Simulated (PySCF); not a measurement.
Caution: the highest occupied level lies above zero, so the state may not be bound.

B3LYP has the VWN-RPA correlation part, as in Gaussian. Delta-SCF ions had no search for a lower state. 

Z-matrix (Å, degrees):
```
C
C 1 1.3211
C 1 1.3741 2 143.72
O 3 1.2620 1 130.48 2 -95.63
H 2 1.0936 1 122.80 3 -177.36
H 2 1.1004 5 113.68 1 179.05
H 3 1.1231 4 117.71 1 172.43
```
Charge -1, spin multiplicity 1.

### Question
Give the vertical detachment energy (Delta-SCF), HOMO and total energy at the level B3LYP-D3(BJ)/def2-TZVPD (PySCF).

### Answer

```yaml
vertical detachment energy (Delta-SCF): 2.10 eV
HOMO: 0.06 eV
total_energy: -191.3906 Ha
```
